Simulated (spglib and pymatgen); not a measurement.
## Ge₂Os in C2/m

Space group C2/m (No. 12); a = 9.001 Å, b = 3.114 Å, c = 7.716 Å, α = 90.00°, β = 119.21°, γ = 90.00°

```tsv
atom	site	symmetry	x	y	z
Ge	4i	m	0.1439	0.0000	0.5320
Ge	4i	m	0.3987	0.0000	0.1086
Os	4i	m	0.1547	0.0000	0.2014
```

**Question.** Do the factor-group analysis of the Γ-point phonons.

**Answer.** Point group 2/m, 6 atoms in the primitive cell, 18 modes. Γ = 6Ag + 3Bg + 3Au + 6Bu. Acoustic: Au + 2Bu. IR active: 2Au + 4Bu. Raman active: 6Ag + 3Bg. Silent: none. (Labels as in phonopy's character tables, standard setting.)

The structure is the DFT-relaxed one (GGA, GGA+U or r2SCAN) of Materials Project entry mp-10032. (spglib and pymatgen; tolerance 0.01 Å.)
